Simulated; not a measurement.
# 1T-SbTeCl monolayer in a perpendicular field, part 2 of 2

Aim: how the 1T-SbTeCl monolayer screens a field along its normal, and what the field does to its bands. A positive field points along +c.

Plane-wave DFT, PBE-D3(BJ), built-in PAW.

So far. Step 2 (Relaxing the slab): The lattice constant a goes from 4.120 to 4.135 Å.

## 3. Atoms held, field 0, start network

A sawtooth potential applies the field, turning back in the middle of the vacuum. With the dipole correction the typed value is the field outside the slab. The induced dipole is small, so the SCF threshold is tight.

The cell differs from the one that the last finished run ended in (c 36.779 → 21.360 Å).

The input, input.yaml:

```yaml
crystal:
  lattice:
    - [4.1348440514, 0.0, 0.0]
    - [-2.0674220257, 3.5808799892, 0.0]
    - [0.0, 0.0, 21.3595919556]
  atoms:
    - { symbol: Cl, position: [0.6666666667, 0.3333333333, 0.4213563639] }
    - { symbol: Sb, position: [0.0, 0.0, 0.4963933837] }
    - { symbol: Te, position: [0.3333333333, 0.6666666667, 0.5786436361] }
kpoints:
  mp_grid: { grid: [12, 12, 1] }
  band_path:
    path: [[0, 0, 0], [0.5, 0, 0], [0.33333333, 0.33333333, 0], [0, 0, 0]]
    npoints: 16
hamiltonian:
  xc: pbe
  dispersion: d3bj
scf:
  occupations: { method: fermi_dirac, width: 0.02585 }
  convergence: { dr2_threshold: 1.0e-10 }
efield:
  axis: 3
  dipole_correction: true
  ramp_position: 0.97
  ramp_width: 0.06
  amplitude: 0
output:
  dos: { projected: true, e_range: [-6, 5] }
  write_potential: true
  write_density: true
  volumetric_format: npy
  elf: true
```

Run with:

```
$ dft run input.yaml --threads 2 --pin off --max-ram 3072MiB --backend cpu --events-out ev --progress --plain --runs-dir out
```

Numbers of over 12 decimals in the logs are rounded to 6 here.

The program printed:

```text
[...]
Crystal: 3 atoms, lattice volume = 316.258 Å³
Basis set: ecut = 420 eV, 6107 PW (Γ)
Bands: 23, of which v1, the nominal top of the filled ones, is band 19 counted from 1 (18 counted from 0)
Symmetry: 6 space group operations
[...]
k-points: 19 of 144 (time reversal used)
[...]
SCF iter   1: F=—  HF=-14546.053196 eV  |F-HF|=—  |Δ(HF+E_count)|=         —  Δρ=1.84e-3  dr2=1.36e-1  ethr=1.77e-3  p=0.138 e·Å  D=7.88e-2 V/Å  ΔV_dip=-1.68 eV  dr2_dipole=3.84e-2  V_vac-E_F(+/−)=4.30/5.98 eV  ⟨swp⟩=10.8  Hψ=2735  notcnv=0
efield: sawtooth ramp at fractional position 0.9700 (set: `efield.ramp_position`, or a place that a band, a saddle search or an elastic batch's reference lends), width 0.0600; the density the first Hamiltonian is built on has a dipole p = 0.138 e·Å; the dipole correction subtracts the counter field D = 7.88e-2 V/Å, which shifts the + side's vacuum level by -1.68 eV against the − side's; the planar-averaged density in the ramp window peaks in size at 4.1e-6 e/Å³
[...]
SCF iter   2: F=—  HF=-14546.098367 eV  |F-HF|=—  |Δ(HF+E_count)|=   4.52e-2  Δρ=4.28e-3  dr2=5.66e-1  ethr=3.59e-4  p=0.045 e·Å  D=2.59e-2 V/Å  ΔV_dip=-0.55 eV  dr2_dipole=1.34e-1  V_vac-E_F(+/−)=4.92/5.47 eV  ⟨swp⟩=3.9  Hψ=939  notcnv=0  recentre
[...]
SCF iter  10: F=-14546.039290 eV  HF=-14546.039290 eV  |F-HF|=6.37e-11  |Δ(HF+E_count)|=  6.89e-10  Δρ=1.45e-7  dr2=9.90e-11  ethr=1.00e-12  p=0.100 e·Å  D=5.72e-2 V/Å  ΔV_dip=-1.22 eV  dr2_dipole=9.92e-12  V_vac-E_F(+/−)=4.60/5.82 eV  ⟨swp⟩=2.3  Hψ=1542  notcnv=0
SCF 1 converged in 10 iterations: F = -14546.039290 eV  dr2 = 9.90e-11
[...]
NSCF: frozen V_eff on 49 k-points
efield: sawtooth ramp at fractional position 0.9700 (kept from the solve that this one continues, or follows in the run), width 0.0600; the density the first Hamiltonian is built on has a dipole p = 0.100 e·Å; the dipole correction subtracts the counter field D = 5.72e-2 V/Å, which shifts the + side's vacuum level by -1.22 eV against the − side's; the planar-averaged density in the ramp window peaks in size at 2.2e-6 e/Å³
[...]
SCF converged after 10 iterations
Free energy (F): -14546.039290 eV
[...]
Internal energy: -14546.039290 eV  (E = F + TS)
E sigma→0 (E₀):  -14546.039290 eV
Fermi energy:    -1.629933 eV
Dipole field:    D = 0.057202 V/Å  (p = 0.099974 e·Å, saw-weighted, corrected)
Work function:   Φ+ = 4.5977 eV   Φ− = 5.8195 eV
Levels:          The Fermi level and band energies are counted from a zero that moves with the ramp; work functions are not
[...]
--- Band table (eV; the first three rows and the last of 19) ---
  k-point 0: bands = [... 15 lower, -4.5164, -2.9317, -2.8309, -2.8309, -0.8179, 0.0328, 0.0328, 2.5029]
  k-point 1: bands = [... 15 lower, -4.5172, -3.3974, -2.9060, -2.6701, -0.4469, 0.0321, 0.1512, 2.5907]
  k-point 2: bands = [... 15 lower, -4.6797, -3.9287, -3.0807, -2.5398, -0.4159, 0.4223, 0.6332, 2.8149]
  k-point 18: bands = [... 15 lower, -6.0103, -4.2653, -3.7864, -2.8386, 0.2941, 1.3582, 1.3788, 4.8114]
```

Elapsed: 32 s, on 2 threads of Intel Xeon at 2.50GHz (Skylake/Cascade Lake), shared host; peak memory 0.61 GiB.

In the SCF lines HF is the Harris–Foulkes energy and dr2 the Hartree energy of the density residual, in eV; the loop may stop once dr2 is under the threshold and the program's other checks hold. Hψ counts applications of the Hamiltonian.

Numbers from this step:

```
gap on the k-mesh                  : 1.701 eV
dipole along the normal            : 0.09997 e·Å
gap along the path                 : 1.674 eV
smallest direct gap along the path : 2.013 eV
step between the vacuum levels     : -1.222 eV
ionisation energy, upper face      : 5.460 eV
electron affinity, upper face      : 3.786 eV
ionisation energy, lower face      : 6.681 eV
gap, the smaller of path and mesh  : 1.674 eV
```

Running mean over a fixed 2.5 Å (it still follows the layers) of the planar mean; the ramp of the sawtooth is left out. Table of electron's electrostatic potential energy less the Fermi level by z:

z (Å), electron's electrostatic potential energy less the Fermi level (eV) and a bar from the least value:
```
      3.0       5.82 ##############################
      3.5       5.82 ##############################
      4.0       5.82 ##############################
      4.5       5.82 ##############################
      5.0       5.82 ##############################
      5.5       5.82 ##############################
      6.0       5.81 ##############################
      6.5       5.76 ##############################
      7.0       5.50 #############################
      7.5       4.41 ##########################
      8.0       2.63 ####################
      8.5       0.98 ###############
      9.0      -0.82 ##########
      9.5      -2.81 ####
     10.0      -3.92 #
     10.5      -4.10 
     11.0      -3.86 #
     11.5      -3.11 ###
     12.0      -2.20 ######
     12.5      -0.69 ##########
     13.0       0.92 ###############
     13.5       2.12 ###################
     14.0       2.93 #####################
     14.5       4.00 ########################
     15.0       4.45 ##########################
     15.5       4.56 ##########################
     16.0       4.59 ##########################
     16.5       4.60 ##########################
     17.0       4.60 ##########################
     17.5       4.60 ##########################
     18.0       4.60 ##########################
```

The density of states has structure finer than the step of the table below, so its rows give means over 0.25 eV, whole bins alone (the curve runs from -6 to 2.79 eV). Peaks (eV: height): -3.770: 8.28, -2.390: 15.7, -2.170: 25.9, -0.900: 8.65, 1.660: 7.52, 1.990: 9.98, 2.440: 11.7.

Table of density of states by energy, zero at the Fermi level of the run, which the smearing sets inside the gap; means over each step:

```csv
energy (eV),density of states (states/eV a cell)
-5.50,0
-5.25,0.117
-5.00,2.29
-4.75,2.38
-4.50,1.85
-4.25,2.64
-4.00,3.68
-3.75,4.84
-3.50,2.68
-3.25,2.05
-3.00,0.980
-2.75,0.0774
-2.50,4.59
-2.25,5.75
-2.00,3.23
-1.75,1.82
-1.50,2.17
-1.25,3.04
-1.00,3.52
-0.75,0.0865
-0.50,0
-0.25,0
0.00,0
0.25,0
0.50,0
0.75,0.00518
1.00,0.114
1.25,1.04
1.50,2.10
1.75,3.24
2.00,4.62
2.25,1.92
2.50,4.26
```

Projected DOS per atom over height of the atomic layer and energy from the Fermi level. Layers: Cl Sb Te from below.

Ten even steps from '0' (0.00 states/eV) to '9' (2.71 states/eV), each cell a mean:
```
184
053
173
031
000
000
000
000
000
224
224
114
619
404
200
610
942
531
321
221
000
000
```
Columns: height of the atomic layer (Å) from 9 to 12.4; rows upwards: energy from the Fermi level (eV) from -5.96 to 2.77.

The electronic bands at the labelled points (eV, zero at the Fermi level of the run, which the smearing sets inside the gap):

```csv
point,band 16,band 17,band 18,band 19,band 20,band 21,band 22,band 23
Γ,-2.89,-1.30,-1.20,-1.20,0.81,1.66,1.66,4.13
halfway,-3.41,-2.42,-1.64,-1.04,1.26,2.32,2.73,4.67
M,-3.76,-2.32,-1.94,-1.78,1.61,2.62,2.65,4.31
halfway,-3.94,-2.49,-2.20,-1.34,2.13,2.46,2.86,4.85
K,-4.38,-2.64,-2.16,-1.21,1.92,2.99,3.01,6.44
halfway,-3.32,-2.41,-2.05,-0.91,1.88,1.98,2.87,4.87
Γ,-2.89,-1.30,-1.20,-1.20,0.81,1.66,1.66,4.13
```

Electrostatic potential energy in the ca plane at fractional y = 0.000, with atoms of Sb within 0.2 Å of it. With pseudopotentials it is smooth inside the atoms' cores, unlike the true potential.

Values in eV, 6 rows by 16 columns, each cell a mean:
```
  4   4   4   4   4   1 -17 -27  -9   2   3   3   3   3   3   3
  4   4   4   4   4   2  -4 -11  -2   0   3   3   3   3   3   3
  4   4   4   4   4   1   1   0  -3  -3   2   3   3   3   3   3
  4   4   4   4   4   2   1  -1  -2  -2   2   3   3   3   3   3
  4   4   4   4   4   2  -8 -17  -4   1   3   3   3   3   3   3
  4   4   4   4   4   1 -19 -27 -11   2   3   3   3   3   3   3
```
Columns run along c (16.0 Å, from fractional 0.16 to 0.91 of the cell; values clipped at the 3rd and 97th percentile), rows up along a (4.1 Å). Atoms in or near the plane, at fractional coordinates: Sb at (0.50, 0.00).

ELF in the ca plane at fractional y = 0.000, with atoms of Sb within 0.2 Å of it. It is the smooth field of the valence electrons, not physical close to the nuclei.

Ten even steps from '0' (0.00) to '9' (0.73), each cell a mean:
```
00000000000000026630014321000000000000000000
00000000000000013553344432210000000000000000
00000000000012222345555666543100000000000000
00000000000135665323456788876310000000000000
00000000000257998521246888998521000000000000
00000000001258999521137888998631000000000000
00000000000246886322246888987420000000000000
00000000000023443234456777764210000000000000
00000000000000112454445544321000000000000000
00000000000000015641134421100000000000000000
00000000000000026620014321000000000000000000
```
Columns run along c (16.0 Å, from fractional 0.16 to 0.91 of the cell), rows up along a (4.1 Å). Atoms in or near the plane, at fractional coordinates: Sb at (0.50, 0.00).

Valence density in the ca plane at fractional y = 0.000, with atoms of Sb within 0.2 Å of it. It is the smooth field of the valence electrons, not physical close to the nuclei.

Ten steps, logarithmic in the rise over the least value, from '0' (0 e/Å³) to '9' (19 e/Å³), each cell a mean:
```
00000000000000000000024797421000000000000000
00000000000000000000013454311000000000000000
00000000000000000000011222211100000000000000
00000000000000000001111111111110000000000000
00000000000000000011111000111211000000000000
00000000000000000011111000112211000000000000
00000000000000000001111011111111000000000000
00000000000000000000111111111110000000000000
00000000000000000000012343211100000000000000
00000000000000000000013676421000000000000000
00000000000000000000125898521000000000000000
```
Columns run along c (16.0 Å, from fractional 0.08 to 0.83 of the cell), rows up along a (4.1 Å). Atoms in or near the plane, at fractional coordinates: Sb at (0.50, 0.00).

The gap is 1.67 eV, with the valence edge 5.46 eV and the conduction edge 3.79 eV under the upper vacuum level. Spin-orbit coupling, left out in this run, matters for the bands of elements this heavy.

## 4. Atoms held, field 0.1 V/Å

input.yaml, as its differences from that of step 3:

```diff
@@ -23,7 +23,6 @@
   dipole_correction: true
-  ramp_position: 0.97
-  ramp_width: 0.06
-  amplitude: 0
+  ramp_position: 0.9298
+  ramp_width: 0.1405
+  amplitude: 0.1
 output:
-  dos: { projected: true, e_range: [-6, 5] }
   write_potential: true
@@ -31,2 +30 @@
   volumetric_format: npy
-  elf: true
```

The program printed:

```text
[...]
Crystal: 3 atoms, lattice volume = 316.258 Å³
Basis set: ecut = 420 eV, 6107 PW (Γ)
Bands: 23, of which v1, the nominal top of the filled ones, is band 19 counted from 1 (18 counted from 0)
Symmetry: 6 space group operations
[...]
k-points: 19 of 144 (time reversal used)
[...]
--- Band table (eV; the first three rows and the last of 19) ---
  k-point 0: bands = [... 15 lower, -4.5081, -2.8999, -2.8038, -2.8038, -0.7922, 0.0578, 0.0578, 2.7402]
  k-point 1: bands = [... 15 lower, -4.5071, -3.3667, -2.8794, -2.6438, -0.4209, 0.0582, 0.1763, 2.8272]
  k-point 2: bands = [... 15 lower, -4.6678, -3.9011, -3.0551, -2.5146, -0.3905, 0.4477, 0.6627, 3.0332]
  k-point 18: bands = [... 15 lower, -5.9930, -4.2503, -3.7598, -2.8173, 0.3220, 1.3873, 1.4088, 4.8633]
[key lines of the parts left out:]
SCF converged after 13 iterations
Free energy (F): -14546.051433 eV
Fermi energy:    -1.604765 eV
Dipole field:    D = 0.081753 V/Å  (p = 0.142884 e·Å, saw-weighted, corrected)
```

Wall time 34 s (2 threads); peak memory 0.57 GiB.

The dipole is 0.143 e·Å, 0.0429 e·Å from its value without field, and the gap 1.675 eV.

## 5. Atoms held, field -0.1 V/Å

input.yaml, as its differences from that of step 4:

```diff
@@ -25,3 +25,3 @@
   ramp_width: 0.1405
-  amplitude: 0.1
+  amplitude: -0.1
 output:
```

The program printed:

```text
[...]
Crystal: 3 atoms, lattice volume = 316.258 Å³
Basis set: ecut = 420 eV, 6107 PW (Γ)
Bands: 23, of which v1, the nominal top of the filled ones, is band 19 counted from 1 (18 counted from 0)
Symmetry: 6 space group operations
[...]
k-points: 19 of 144 (time reversal used)
[...]
--- Band table (eV; the first three rows and the last of 19) ---
  k-point 0: bands = [... 15 lower, -4.5258, -2.9643, -2.8586, -2.8586, -0.8445, 0.0071, 0.0071, 2.2424]
  k-point 1: bands = [... 15 lower, -4.5284, -3.4289, -2.9333, -2.6972, -0.4739, 0.0050, 0.1253, 2.3310]
  k-point 2: bands = [... 15 lower, -4.6925, -3.9571, -3.1070, -2.5657, -0.4423, 0.3963, 0.6024, 2.5679]
  k-point 18: bands = [... 15 lower, -6.0284, -4.2810, -3.8138, -2.8607, 0.2654, 1.3282, 1.3478, 4.7521]
[key lines of the parts left out:]
SCF converged after 14 iterations
Free energy (F): -14546.031442 eV
Fermi energy:    -1.655880 eV
Dipole field:    D = 0.032601 V/Å  (p = 0.056978 e·Å, saw-weighted, corrected)
```

Elapsed: 34 s, on 2 threads; peak memory 0.57 GiB; 66 s of CPU time.

The dipole is 0.0570 e·Å, -0.0430 e·Å from its value without field, and the gap 1.672 eV.

## 6. Response, atoms held

This step: plane-wave DFT, PBE-D3(BJ), built-in PAW; response to a field along the normal, atoms held.

The dipoles give the slope, and the difference of two potentials shows where the field is screened.

Numbers from this step:

```yaml
equivalent_conductor_thickness_p_eps_0ae: 5.249 Å
distance_between_the_outer_atoms: 3.360 Å
```

Table of dipole of the cell by applied field:

```csv
applied field (V/Å),dipole of the cell (e·Å)
-0.1000,0.0570
0.0000,0.1000
0.1000,0.143
```

Local field over the applied field, running mean. From the potentials at -0.1 and 0.1 V/Å; running mean over 2.5 Å. Table of local field over applied field by z:

z (Å), local field over applied field and a bar:
```
     4.00      1.000 ##############################
     4.30      1.000 ##############################
     4.75      0.999 ##############################
     5.04      0.999 ##############################
     5.49      0.996 ##############################
     5.78      0.992 ##############################
     6.23      0.977 #############################
     6.53      0.956 #############################
     6.82      0.920 ############################
     7.27      0.830 #########################
     7.56      0.749 ######################
     8.01      0.609 ##################
     8.31      0.510 ###############
     8.75      0.362 ##########
     9.05      0.274 ########
     9.34      0.201 #####
     9.79      0.122 ###
    10.09      0.085 ##
    10.53      0.047 #
    10.83      0.033 
    11.27      0.025 
    11.57      0.028 
    12.01      0.054 #
    12.31      0.097 ##
    12.61      0.165 ####
    13.05      0.300 ########
    13.35      0.403 ############
    13.79      0.562 #################
    14.09      0.665 ####################
    14.54      0.801 ########################
    14.83      0.871 ##########################
    15.13      0.921 ############################
    15.57      0.965 #############################
    15.87      0.980 #############################
    16.32      0.992 ##############################
    16.61      0.996 ##############################
    17.06      0.998 ##############################
    17.35      0.999 ##############################
```

Electrons, planar mean, per unit field. Table of induced electron density by z:

```csv
z (Å),induced electron density (e/Å³ per V/Å)
4.5,1.1e-6
5.0,4.2e-6
5.5,1.5e-5
6.0,5.6e-5
6.5,1.9e-4
7.0,5.7e-4
7.5,0.00154
8.0,0.00301
8.5,0.00260
9.0,0.00142
9.5,8.4e-4
10.0,-1.2e-5
10.5,3.3e-4
11.0,7.1e-4
11.5,-4.0e-5
12.0,-3.4e-4
12.5,-0.00105
13.0,-0.00192
13.5,-0.00337
14.0,-0.00249
14.5,-0.00122
15.0,-5.1e-4
15.5,-2.0e-4
16.0,-7.0e-5
16.5,-2.4e-5
17.0,-8.0e-6
```

The smaller of the gaps on the path and on the k-mesh, counted as 0 under 0.03 eV. The gap stays at 1.67 eV for applied field from -0.1 to 0.1 V/Å.

By hand: between -0.1 and 0.1 V/Å the dipole changes by 0.08591 e·Å, a slope of 0.4295 e·Å²/V. A perfect conductor of thickness t has p = ε₀AEt, so t = 180.95 × 0.4295 / 14.806 = 5.25 Å (e/ε₀ = 180.95 V·Å, A in Å²).

The induced dipole is that of a conductor 5.25 Å thick.

## 7. What came out

| Item | Value |
| --- | --- |
| gap without field | 1.67 eV |
| ionisation energy, upper face | 5.46 eV |
| electron affinity, upper face | 3.79 eV |
| step between the vacuum levels | -1.22 eV |
| equivalent conductor thickness, atoms held | 5.25 Å |

The induced dipole equals that of a perfect conductor 5.25 Å thick, while the outer atoms lie 3.36 Å apart; an out-of-plane ε follows only once a thickness t is chosen, by 1 − 1/ε = 5.25 Å / t. The two faces differ: the vacuum level above lies 1.22 eV lower than the one below. The gap stays within 0.01 eV of 1.67 eV over the fields run, up to 0.1 V/Å in size. Semilocal functionals give gaps that are too small, and excitons are not included. Spin-orbit coupling is left out, which matters for the bands of elements this heavy.

[Logs are printed without paths, hosts, clocks, repeated set-up lines and the standing remarks that a program may print on its own settings, such as how far it seeks lower states.]

[Hosts, paths, dates, database ids (printed as entryN), source tags and the programs' standing remarks are cut or masked in the printed files.]

[Maps of the electrostatic potential energy from the program leave out the sawtooth potential of an applied field or a dipole correction, so their vacuum need not be flat; planar profiles and work functions include it.]

[The density of states shown here was stored with 400 of the rows of the run's finer table, so its peaks can read low, often by over a quarter, or be missed, and its means over a window can be off by a tenth or more.]
